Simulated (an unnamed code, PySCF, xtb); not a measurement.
Homolysis of single bonds, series C F-Cl. Gas-phase values, no solvent. Strings in code marks are SMILES.

Quantity: homolytic bond dissociation enthalpy at 298 K (no spin–orbit term), in kJ/mol. Thermal and zero-point terms are GFN2-xTB rigid-rotor harmonic values (xtb).

Level 1: frozen-core CCSD(T)/cc-pVTZ // PBE0-D3(BJ)/def2-TZVP (unnamed code)
Level 2: PBE-D3(BJ)/def2-TZVP // PBE0-D3(BJ)/def2-TZVP (PySCF)
Level 3: ωB97X-D3(BJ)/def2-TZVP // PBE0-D3(BJ)/def2-TZVP (PySCF)
Level 4: PBE/6-31G* // PBE0-D3(BJ)/def2-TZVP (PySCF)

```json
[
 {"species": "Cl–C bond of `ClC(Cl)(Cl)Cl`, giving `Cl[C](Cl)Cl` and `[Cl]`", "level 2": "289.0", "level 3": "286.6", "level 4": "277.6"},
 {"species": "F–C bond of `FC(Cl)(Cl)Cl`, giving `Cl[C](Cl)Cl` and `[F]`", "level 2": "451.2", "level 3": "433.3", "level 4": "465.6"},
 {"species": "F–C bond of `FC(F)(Cl)Cl`, giving `F[C](Cl)Cl` and `[F]`", "level 2": "487.8", "level 3": "473.0", "level 4": "507.8"},
 {"species": "C–Cl bond of `FC(F)(F)Cl`, giving `F[C](F)F` and `[Cl]`", "level 2": "369.5", "level 3": "363.9", "level 4": "367.3"},
 {"species": "F–C bond of `FC(F)(F)Cl`, giving `F[C](F)Cl` and `[F]`", "level 2": "518.9", "level 3": "506.5", "level 4": "543.3"}
]
```

What does level 1 give for each?


- Cl–C bond of `ClC(Cl)(Cl)Cl`, giving `Cl[C](Cl)Cl` and `[Cl]`: 274.8
- F–C bond of `FC(Cl)(Cl)Cl`, giving `Cl[C](Cl)Cl` and `[F]`: 433.0
- F–C bond of `FC(F)(Cl)Cl`, giving `F[C](Cl)Cl` and `[F]`: 472.6
- C–Cl bond of `FC(F)(F)Cl`, giving `F[C](F)F` and `[Cl]`: 351.3
- F–C bond of `FC(F)(F)Cl`, giving `F[C](F)Cl` and `[F]`: 507.5
